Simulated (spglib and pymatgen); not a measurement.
La6Mg23Si structure problem

Space group Fm-3m (No. 225); a = b = c = 14.6397 Å, α = β = γ = 90.00°

| atom | site | symmetry | x | y | z |
|---|---|---|---|---|---|
| La | 24e | 4m.m | 0.0000 | 0.0000 | 0.2058 |
| Mg | 32f | .3m | 0.3774 | 0.3774 | 0.3774 |
| Mg | 24d | m.mm | 0.0000 | 0.2500 | 0.2500 |
| Mg | 32f | .3m | 0.1724 | 0.1724 | 0.1724 |
| Mg | 4b | m-3m | 0.5000 | 0.5000 | 0.5000 |
| Si | 4a | m-3m | 0.0000 | 0.0000 | 0.0000 |

Question: Which lines does a powder of this crystal give with Cu Kα radiation (λ = 1.54184 Å)?

Answer: Simulated powder pattern, Cu Kα, λ = 1.54184 Å (kinematic, ideal powder, no thermal factors, no anomalous dispersion; the 30 strongest lines at most, above 1 %, up to 2θ = 90°):

| 2θ (°) | d (Å) | I/Imax (%) | hkl |
|---|---|---|---|
| 10.47 | 8.452 | 28 | (111) |
| 12.09 | 7.320 | 21 | (200) |
| 17.13 | 5.176 | 6.6 | (220) |
| 21.02 | 4.226 | 52 | (222) |
| 24.32 | 3.660 | 37 | (400) |
| 26.54 | 3.359 | 30 | (331) |
| 27.24 | 3.274 | 13 | (420) |
| 29.90 | 2.988 | 33 | (422) |
| 31.76 | 2.817 | 100 | (511)+(333) |
| 34.66 | 2.588 | 79 | (440) |
| 36.84 | 2.440 | 21 | (600) |
| 44.18 | 2.050 | 30 | (551)+(711) |
| 44.63 | 2.030 | 11 | (640) |
| 47.72 | 1.906 | 23 | (731)+(553) |
| 49.83 | 1.830 | 6.2 | (800) |
| 51.07 | 1.789 | 24 | (733) |
| 53.08 | 1.725 | 29 | (822)+(660) |
| 54.26 | 1.690 | 17 | (555)+(751) |
| 57.34 | 1.607 | 7.8 | (753)+(911) |
| 57.72 | 1.597 | 7.4 | (842) |
| 62.12 | 1.494 | 6.6 | (844) |
| 63.20 | 1.471 | 16 | (933)+(771) |
| 64.96 | 1.436 | 7.1 | (862)+(10 2 0) |
| 66.01 | 1.415 | 26 | (951)+(773) |
| 69.11 | 1.359 | 9.1 | (10 4 0)+(864) |
| 74.13 | 1.279 | 8.4 | (955)+(11 3 1) |
| 74.46 | 1.274 | 12 | (882)+(10 4 4) |
| 79.35 | 1.207 | 6.2 | (777)+(11 5 1) |
| 80.97 | 1.187 | 12 | (12 2 2)+(10 6 4) |
| 89.58 | 1.094 | 12 | (11 7 3)+(13 3 1) |

Coordinates from mp-1211430 of the Materials Project (computed, not measured). By spglib and pymatgen, symprec 0.01 Å.
